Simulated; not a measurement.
# 1T-HgClI bilayer (like faces together) in a perpendicular field, part 2 of 4

Wanted: the out-of-plane response of the 1T-HgClI bilayer (like faces together). A positive field points along +c.

Plane-wave DFT, PBEsol-D3(BJ), built-in PAW (the session's first sound run).

So far. Step 2 (Relaxation): The lattice constant a goes from 3.451 to 4.062 Å.

## (3) Single point, field 0, start network

A sawtooth potential applies the field, turning back in the middle of the vacuum. With the dipole correction the typed value is the field outside the slab. The induced dipole is small, so the SCF threshold is tight.

The cell differs from the one that the last finished run ended in (c 48.811 → 26.832 Å).

Input file input.yaml:

```yaml
crystal:
  lattice:
    - [4.0624274597, 0.0, 0.0]
    - [-2.0312137298, 3.5181653811, 0.0]
    - [0.0, 0.0, 26.8315210166]
  atoms:
    - { symbol: I, position: [0.6666666667, 0.3333333333, 0.3354263813] }
    - { symbol: Hg, position: [0.0, 0.0, 0.4017472701] }
    - { symbol: Cl, position: [0.3333333333, 0.6666666667, 0.4523984021] }
    - { symbol: I, position: [0.0, 0.0, 0.6645736187] }
    - { symbol: Hg, position: [0.3333333333, 0.6666666667, 0.5982611179] }
    - { symbol: Cl, position: [0.6666666667, 0.3333333333, 0.5475901719] }
kpoints:
  mp_grid: { grid: [18, 18, 1] }
  band_path:
    path: [[0, 0, 0], [0.5, 0, 0], [0.33333333, 0.33333333, 0], [0, 0, 0]]
    npoints: 16
hamiltonian:
  xc: pbesol
  dispersion: d3bj
scf:
  occupations: { method: fermi_dirac, width: 0.05 }
  convergence: { dr2_threshold: 1.0e-10 }
efield:
  axis: 3
  dipole_correction: true
  ramp_position: 0.97
  ramp_width: 0.06
  amplitude: 0
output:
  dos: { projected: true, e_range: [-6, 5] }
  bader: true
  write_potential: true
  write_density: true
  volumetric_format: npy
  elf: true
```

Started as:

```console
> dft run input.yaml --threads 4 --pin off --max-ram 6144MiB --backend cpu --events-out ev --progress --plain --runs-dir out
```

Numbers of over 12 decimals in the logs are rounded to 6 here.

The program printed:

```text
[...]
Crystal: 6 atoms, lattice volume = 383.484 Å³
Basis set: ecut = 420 eV, 7517 PW (Γ)
Bands: 53, of which v1, the nominal top of the filled ones, is band 44 counted from 1 (43 counted from 0)
Symmetry: 6 space group operations
[...]
k-points: 37 of 324 (time reversal used)
[...]
SCF iter   1: F=—  HF=-44325.781623 eV  |F-HF|=—  |Δ(HF+E_count)|=         —  Δρ=3.07e-3  dr2=1.06e-1  ethr=1.77e-3  p=0.002 e·Å  D=7.58e-4 V/Å  ΔV_dip=-0.02 eV  dr2_dipole=1.13e-4  V_vac-E_F(+/−)=5.10/5.12 eV  ⟨swp⟩=13.2  Hψ=10397  notcnv=0  defer=57
efield: sawtooth ramp at fractional position 0.9700 (set: `efield.ramp_position`, or a place that a band, a saddle search or an elastic batch's reference lends), width 0.0600; the density the first Hamiltonian is built on has a dipole p = 0.002 e·Å; the dipole correction subtracts the counter field D = 7.58e-4 V/Å, which shifts the + side's vacuum level by -0.02 eV against the − side's; the planar-averaged density in the ramp window peaks in size at 2.3e-6 e/Å³
[...]
SCF iter   2: F=—  HF=-44325.772984 eV  |F-HF|=—  |Δ(HF+E_count)|=   8.64e-3  Δρ=1.34e-3  dr2=3.64e-2  ethr=1.21e-4  p=-0.003 e·Å  D=-1.19e-3 V/Å  ΔV_dip=0.03 eV  dr2_dipole=3.18e-5  V_vac-E_F(+/−)=5.25/5.22 eV  ⟨swp⟩=3.7  Hψ=3660  notcnv=0  defer=95
[...]
SCF iter  11: F=-44325.768016 eV  HF=-44325.768016 eV  |F-HF|=5.09e-11  |Δ(HF+E_count)|=  9.46e-11  Δρ=8.48e-8  dr2=3.64e-11  ethr=1.00e-12  p=-0.001 e·Å  D=-5.00e-4 V/Å  ΔV_dip=0.01 eV  dr2_dipole=5.32e-13  V_vac-E_F(+/−)=5.10/5.09 eV  ⟨swp⟩=16.9  Hψ=7714  notcnv=0
SCF 1 converged in 11 iterations: F = -44325.768016 eV  dr2 = 3.64e-11
[...]
NSCF: frozen V_eff on 49 k-points
efield: sawtooth ramp at fractional position 0.9700 (kept from the solve that this one continues, or follows in the run), width 0.0600; the density the first Hamiltonian is built on has a dipole p = -0.001 e·Å; the dipole correction subtracts the counter field D = -5.00e-4 V/Å, which shifts the + side's vacuum level by +0.01 eV against the − side's; the planar-averaged density in the ramp window peaks in size at 3.8e-7 e/Å³
[...]
SCF converged after 11 iterations
Free energy (F): -44325.768016 eV
[...]
Internal energy: -44325.768016 eV  (E = F + TS)
E sigma→0 (E₀):  -44325.768016 eV
Entropy (-TS):   -0.000000 eV (-0.000 meV/atom)
Fermi energy:    0.745577 eV
Dipole field:    D = -0.000501 V/Å  (p = -0.001061 e·Å, saw-weighted, corrected)
Work function:   Φ+ = 5.1047 eV   Φ− = 5.0912 eV
Levels:          The Fermi level and band energies are counted from a zero that moves with the ramp; work functions are not
[...]
--- Band table (eV; the first three rows and the last of 37) ---
  k-point 0: bands = [... 40 lower, -0.0021, -0.0021, 0.0183, 0.0183, 1.3799, 2.0251, 4.4493, 4.5527, ... 5 higher]
  k-point 1: bands = [... 40 lower, -0.1506, -0.1262, -0.0255, -0.0040, 1.4866, 2.0696, 4.5906, 4.6916, ... 5 higher]
  k-point 2: bands = [... 40 lower, -0.5060, -0.4805, -0.0888, -0.0636, 1.7344, 2.1591, 4.9292, 5.0011, ... 5 higher]
  k-point 36: bands = [... 40 lower, -1.3695, -1.3209, -0.7245, -0.6660, 2.1143, 2.1336, 5.8958, 5.9156, ... 5 higher]
--- Bader charges: 6 sites ---
  site symbol  charge [e]  shift [e]
     0      I     -0.1882     0.0000
     1     Hg      0.6234     0.0001
     2     Cl     -0.4368     0.0001
     3      I     -0.1882     0.0000
     4     Hg      0.6253     0.0001
     5     Cl     -0.4356     0.0001
  estimated error of the sums over rays = 4.9e-4 e
```

Wall time 39 s (4 threads of Arm Neoverse V2, shared host); peak memory 1.2 GiB.

Numbers from this step:

```
dipole along the normal            : -0.001061 e·Å
gap along the path                 : 1.362 eV
smallest direct gap along the path : 1.362 eV
ionisation energy, upper face      : 5.832 eV
electron affinity, upper face      : 4.470 eV
gap, the smaller of path and mesh  : 1.362 eV
```

Running mean over a fixed 2.5 Å (it still follows the layers) of the planar mean; the ramp of the sawtooth is left out. The electron's electrostatic potential energy less the Fermi level by z:

z (Å), electron's electrostatic potential energy less the Fermi level (eV) and a bar from the least value:
```
        4       5.09 ##############################
        5       5.09 ##############################
        6       5.05 ##############################
        7       4.27 ###########################
        8       1.71 ####################
        9      -1.22 ###########
       10      -3.88 ###
       11      -4.78 
       12      -2.54 #######
       13       0.93 #################
       14       0.66 #################
       15      -3.29 #####
       16      -4.68 
       17      -3.59 ####
       18      -0.67 ############
       19       2.17 #####################
       20       4.59 ############################
       21       5.08 ##############################
       22       5.10 ##############################
       23       5.10 ##############################
```

The density of states has structure finer than the step of the table below, so its rows give means over 0.2 eV, whole bins alone (the curve runs from -6 to 2.63 eV). Peaks (eV: height): -5.53: 11.7, -3.13: 11.5, -1.78: 12.3, -1.70: 11.4, -1.53: 13.0, -1.42: 13.0, 1.33: 13.7.

Density of states against energy, zero at the Fermi level of the run, which the smearing sets inside the gap; means over each step:

energy (eV), density of states (states/eV a cell) and a bar:
```
     -5.8        1.1 ###
     -5.6        6.6 ####################
     -5.4        5.8 ##################
     -5.2        3.5 ###########
     -5.0        2.7 ########
     -4.8        0.2 #
     -4.6        0.2 #
     -4.4        2.2 #######
     -4.2        4.3 #############
     -4.0        4.6 ##############
     -3.8        3.5 ###########
     -3.6        6.3 ###################
     -3.4        6.0 ##################
     -3.2        7.6 #######################
     -3.0        9.3 ############################
     -2.8        6.4 ####################
     -2.6        4.8 ###############
     -2.4        2.1 ######
     -2.2        1.4 ####
     -2.0        3.8 ############
     -1.8        9.0 ############################
     -1.6        8.8 ###########################
     -1.4        7.2 ######################
     -1.2        6.1 ###################
     -1.0        3.4 ##########
     -0.8        1.8 ######
     -0.6        0.0 
     -0.4        0.0 
     -0.2        0.0 
      0.0        0.0 
      0.2        0.0 
      0.4        0.0 
      0.6        0.0 
      0.8        0.9 ###
      1.0        2.8 #########
      1.2        5.2 ################
      1.4        9.8 ##############################
      1.6        0.9 ###
      1.8        0.0
```

Projected DOS per atom over height of the atomic layer and energy from the Fermi level. Layers: I Hg Cl Cl Hg I from below.

Ten even steps from '0' (0.00 states/eV) to '9' (2.84 states/eV), each cell a mean:
```
000000
000000
010010
362253
010010
000000
000000
000000
100001
600106
813319
713317
101101
305603
409904
307602
203402
203302
000000
111111
153351
010010
```
Columns: height of the atomic layer (Å) from 9 to 17.8 (not evenly spaced); rows upwards: energy from the Fermi level (eV) from -5.96 to 2.59.

The electronic bands at the labelled points (eV, zero at the Fermi level of the run, which the smearing sets inside the gap):

```tsv
point	band 41	band 42	band 43	band 44	band 45	band 46	band 47	band 48
Γ	-0.75	-0.75	-0.73	-0.73	0.63	1.28	3.70	3.81
halfway	-2.07	-1.69	-1.06	-1.00	1.36	1.46	4.15	4.48
M	-1.64	-1.50	-1.25	-1.14	0.76	0.93	4.17	4.37
halfway	-1.85	-1.71	-1.52	-1.42	1.15	1.22	4.90	5.11
K	-2.12	-2.07	-1.47	-1.41	1.37	1.39	5.15	5.17
halfway	-1.88	-1.80	-1.44	-1.24	1.47	1.53	4.71	4.90
Γ	-0.75	-0.75	-0.73	-0.73	0.63	1.28	3.70	3.81
```

Electrostatic potential energy in the ca plane at fractional y = 0.000, with atoms of Hg and I within 0.2 Å of it. With pseudopotentials it is smooth inside the atoms' cores, unlike the true potential.

Values in eV, 6 rows by 16 columns, each cell a mean:
```
  6   6   6   6   6   5  -9 -32 -12   5   6   5   4  -6  -7 -10
  6   6   6   6   5   3   1  -8   1   5   6   4   3   1  -7   0
  6   6   6   6   4  -1   1   4   3   4   5   2  -1   1   4   5
  6   6   6   6   4   0   1   3   3   5   5   3   0   1   3   5
  6   6   6   6   5   4  -1 -17  -2   5   6   5   4   0 -13  -4
  6   6   6   6   6   5 -12 -33 -15   5   6   6   5  -7  -1 -10
```
Columns run along c (16.0 Å, from fractional 0.13 to 0.73 of the cell; values clipped at the 3rd and 97th percentile), rows up along a (4.1 Å). Atoms in or near the plane, at fractional coordinates: Hg at (0.40, 0.00), I at (0.66, 0.00).

ELF in the ca plane at fractional y = 0.000, with atoms of Hg and I within 0.2 Å of it. It is the smooth field of the valence electrons, not physical close to the nuclei.

Ten even steps from '0' (0.00) to '9' (0.78), each cell a mean:
```
00000000000000001356776420000000000377633589
00000000000001122235664210000000000258766799
00000000000134554323432222100122111136888999
00000000001368888632212355300255321223577775
00000000012579998852113687400477522222222211
00000000012589999852014788400477522222111100
00000000002478998742112576400366422222345543
00000000001246776422222233200134211124788998
00000000000012333234553211000011100147877899
00000000000000011246765310000000000268744689
00000000000000001357886420000000000377535489
```
Columns run along c (16.0 Å, from fractional 0.13 to 0.73 of the cell), rows up along a (4.1 Å). Atoms in or near the plane, at fractional coordinates: Hg at (0.40, 0.00), I at (0.66, 0.00).

Valence density in the ca plane at fractional y = 0.000, with atoms of Hg and I within 0.2 Å of it. It is the smooth field of the valence electrons, not physical close to the nuclei.

Ten steps, logarithmic in the rise over the least value, from '0' (0 e/Å³) to '9' (16 e/Å³), each cell a mean:
```
01258997310000000000123699742000000000000000
01135775210000000000112466431000000000000000
11123332110000000001112233211000000000000000
12111111111000011111111111100000000000000000
22211011111100112222211100000000000000000000
22211001111100112222211100000000000000000000
22111111111000011111111111100000000000000000
11112221110000001111111222210000000000000000
11124553210000000000112344321000000000000000
01247886310000000000113588632000000000000000
01258997410000000000123799742100000000000000
```
Columns run along c (16.0 Å, from fractional 0.33 to 0.93 of the cell), rows up along a (4.1 Å). Atoms in or near the plane, at fractional coordinates: Hg at (0.40, 0.00), I at (0.66, 0.00).

The gap is 1.36 eV, with the valence edge 5.83 eV and the conduction edge 4.47 eV under the upper vacuum level. Spin-orbit coupling, left out in this run, matters for the bands of elements this heavy.

## (4) Atoms held, field 0.1 V/Å

Changes to input.yaml since step 3:

```diff
@@ -26,8 +26,6 @@
   dipole_correction: true
-  ramp_position: 0.97
-  ramp_width: 0.06
-  amplitude: 0
+  ramp_position: 0.9661
+  ramp_width: 0.0678
+  amplitude: 0.1
 output:
-  dos: { projected: true, e_range: [-6, 5] }
-  bader: true
   write_potential: true
@@ -35,2 +33 @@
   volumetric_format: npy
-  elf: true
```

The program printed:

```text
[...]
Crystal: 6 atoms, lattice volume = 383.484 Å³
Basis set: ecut = 420 eV, 7517 PW (Γ)
Bands: 53, of which v1, the nominal top of the filled ones, is band 44 counted from 1 (43 counted from 0)
Symmetry: 6 space group operations
[...]
k-points: 37 of 324 (time reversal used)
[...]
k-point 0: bands = [... 40 lower, -0.0769, -0.0769, 0.0923, 0.0923, 1.3675, 2.0360, 4.4016, 4.5960, ... 5 higher]
  k-point 1: bands = [... 40 lower, -0.2235, -0.0996, -0.0539, 0.0695, 1.4733, 2.0815, 4.5411, 4.7358, ... 5 higher]
  k-point 2: bands = [... 40 lower, -0.5778, -0.4093, -0.1611, 0.0080, 1.7175, 2.1746, 4.8676, 5.0538, ... 5 higher]
  k-point 36: bands = [... 40 lower, -1.3827, -1.3180, -0.7277, -0.6506, 2.0462, 2.2009, 5.8164, 5.9917, ... 5 higher]
[key lines of the parts left out:]
SCF converged after 12 iterations
Free energy (F): -44325.771742 eV
Fermi energy:    0.763623 eV
Dipole field:    D = 0.035671 V/Å  (p = 0.075596 e·Å, saw-weighted, corrected)
```

Elapsed: 32 s, on 4 threads; peak memory 1.2 GiB; 2.1 min of CPU time.

The dipole is 0.0756 e·Å, 0.0767 e·Å from its value without field, and the gap 1.275 eV.

## (5) Atoms held, field -0.1 V/Å

Changes to input.yaml since step 4:

```diff
@@ -28,3 +28,3 @@
   ramp_width: 0.0678
-  amplitude: 0.1
+  amplitude: -0.1
 output:
```

The program printed:

```text
[...]
Crystal: 6 atoms, lattice volume = 383.484 Å³
Basis set: ecut = 420 eV, 7517 PW (Γ)
Bands: 53, of which v1, the nominal top of the filled ones, is band 44 counted from 1 (43 counted from 0)
Symmetry: 6 space group operations
[...]
k-points: 37 of 324 (time reversal used)
[...]
k-point 0: bands = [... 40 lower, -0.0650, -0.0650, 0.0804, 0.0804, 1.3773, 2.0270, 4.4182, 4.5812, ... 5 higher]
  k-point 1: bands = [... 40 lower, -0.2117, -0.0878, -0.0659, 0.0576, 1.4836, 2.0720, 4.5585, 4.7202, ... 5 higher]
  k-point 2: bands = [... 40 lower, -0.5656, -0.4216, -0.1493, -0.0038, 1.7299, 2.1630, 4.8896, 5.0329, ... 5 higher]
  k-point 36: bands = [... 40 lower, -1.4249, -1.2587, -0.7991, -0.6010, 2.0652, 2.1818, 5.8361, 5.9730, ... 5 higher]
[key lines of the parts left out:]
SCF converged after 12 iterations
Free energy (F): -44325.771953 eV
Fermi energy:    0.758838 eV
Dipole field:    D = -0.036658 V/Å  (p = -0.077689 e·Å, saw-weighted, corrected)
```

The job ended after 31 s (4 threads; peak memory 1.2 GiB; 2 min of CPU time).

The dipole is -0.0777 e·Å, -0.0766 e·Å from its value without field, and the gap 1.297 eV.

## (6) Single point, field 0.2 V/Å

Changes to input.yaml since step 5:

```diff
@@ -28,3 +28,3 @@
   ramp_width: 0.0678
-  amplitude: -0.1
+  amplitude: 0.2
 output:
```

The program printed:

```text
[...]
Crystal: 6 atoms, lattice volume = 383.484 Å³
Basis set: ecut = 420 eV, 7517 PW (Γ)
Bands: 53, of which v1, the nominal top of the filled ones, is band 44 counted from 1 (43 counted from 0)
Symmetry: 6 space group operations
[...]
k-points: 37 of 324 (time reversal used)
[...]
k-point 0: bands = [... 40 lower, -0.1555, -0.1555, 0.1689, 0.1689, 1.3416, 2.0582, 4.3256, 4.6554, ... 5 higher]
  k-point 1: bands = [... 40 lower, -0.3018, -0.1781, 0.0224, 0.1459, 1.4455, 2.1056, 4.4600, 4.7886, ... 5 higher]
  k-point 2: bands = [... 40 lower, -0.6549, -0.3335, -0.2392, 0.0841, 1.6830, 2.2055, 4.7553, 4.9658, ... 5 higher]
  k-point 36: bands = [... 40 lower, -1.4437, -1.2732, -0.7833, -0.5776, 1.9776, 2.2672, 5.7350, 6.0627, ... 5 higher]
[key lines of the parts left out:]
SCF converged after 13 iterations
Free energy (F): -44325.783137 eV
Fermi energy:    0.783596 eV
Dipole field:    D = 0.071875 V/Å  (p = 0.152322 e·Å, saw-weighted, corrected)
```

Elapsed: 32 s, on 4 threads; peak memory 1.2 GiB; 2.1 min of CPU time.

The dipole is 0.152 e·Å, 0.153 e·Å from its value without field, and the gap 1.173 eV.

## (7) Single point, field -0.2 V/Å

Changes to input.yaml since step 6:

```diff
@@ -28,3 +28,3 @@
   ramp_width: 0.0678
-  amplitude: 0.2
+  amplitude: -0.2
 output:
```

The program printed:

```text
[...]
Crystal: 6 atoms, lattice volume = 383.484 Å³
Basis set: ecut = 420 eV, 7517 PW (Γ)
Bands: 53, of which v1, the nominal top of the filled ones, is band 44 counted from 1 (43 counted from 0)
Symmetry: 6 space group operations
[...]
k-points: 37 of 324 (time reversal used)
[...]
k-point 0: bands = [... 40 lower, -0.1442, -0.1442, 0.1574, 0.1574, 1.3601, 2.0415, 4.3449, 4.6411, ... 5 higher]
  k-point 1: bands = [... 40 lower, -0.2905, -0.1668, 0.0108, 0.1344, 1.4647, 2.0882, 4.4800, 4.7781, ... 5 higher]
  k-point 2: bands = [... 40 lower, -0.6433, -0.3455, -0.2279, 0.0726, 1.7049, 2.1852, 4.7762, 4.9834, ... 5 higher]
  k-point 36: bands = [... 40 lower, -1.4825, -1.1964, -0.8742, -0.5342, 1.9960, 2.2484, 5.7540, 6.0475, ... 5 higher]
[key lines of the parts left out:]
SCF converged after 13 iterations
Free energy (F): -44325.783554 eV
Fermi energy:    0.777466 eV
Dipole field:    D = -0.072825 V/Å  (p = -0.154336 e·Å, saw-weighted, corrected)
```

The job ended after 33 s (4 threads; peak memory 1.2 GiB).

The dipole is -0.154 e·Å, -0.153 e·Å from its value without field, and the gap 1.203 eV.

## (8) Single point, field 0.35 V/Å

Changes to input.yaml since step 7:

```diff
@@ -26,6 +26,8 @@
   dipole_correction: true
-  ramp_position: 0.9661
-  ramp_width: 0.0678
-  amplitude: -0.2
+  ramp_position: 0.9443
+  ramp_width: 0.1115
+  amplitude: 0.35
 output:
+  dos: { projected: true, e_range: [-6, 5] }
+  bader: true
   write_potential: true
@@ -33 +35,2 @@
   volumetric_format: npy
+  elf: true
```

The program printed:

```text
[...]
Crystal: 6 atoms, lattice volume = 383.484 Å³
Basis set: ecut = 420 eV, 7517 PW (Γ)
Bands: 53, of which v1, the nominal top of the filled ones, is band 44 counted from 1 (43 counted from 0)
Symmetry: 6 space group operations
[...]
k-points: 37 of 324 (time reversal used)
[...]
k-point 36: bands = [... 40 lower, -1.5331, -1.2293, -0.8449, -0.4707, 1.8739, 2.3636, 5.6089, 6.1473, ... 5 higher]
--- Bader charges: 6 sites ---
  site symbol  charge [e]  shift [e]
     0      I     -0.2102     0.0000
     1     Hg      0.6264     0.0001
     2     Cl     -0.4256     0.0001
     3      I     -0.1659     0.0000
     4     Hg      0.6213     0.0001
     5     Cl     -0.4460     0.0001
  estimated error of the sums over rays = 5.4e-4 e
[key lines of the parts left out:]
SCF converged after 13 iterations
Free energy (F): -44325.814629 eV
Fermi energy:    0.801398 eV
Dipole field:    D = 0.126288 V/Å  (p = 0.267639 e·Å, saw-weighted, corrected)
```

Run time: 41 s. Hardware: 4 threads; peak memory 1.2 GiB; 2.7 min of CPU time.

The dipole is 0.268 e·Å, 0.269 e·Å from its value without field, and the gap 1.002 eV.

[end of part 2 of 4]

[Logs are printed without paths, hosts, clocks, repeated set-up lines and the standing remarks that a program may print on its own settings, such as how far it seeks lower states.]

[Hosts, paths, dates, database ids (printed as entryN), source tags and the programs' standing remarks are cut or masked in the printed files.]

[Maps of the electrostatic potential energy from the program leave out the sawtooth potential of an applied field or a dipole correction, so their vacuum need not be flat; planar profiles and work functions include it.]

[The density of states shown here was stored with 400 of the rows of the run's finer table, so its peaks can read low, often by over a quarter, or be missed, and its means over a window can be off by a tenth or more.]
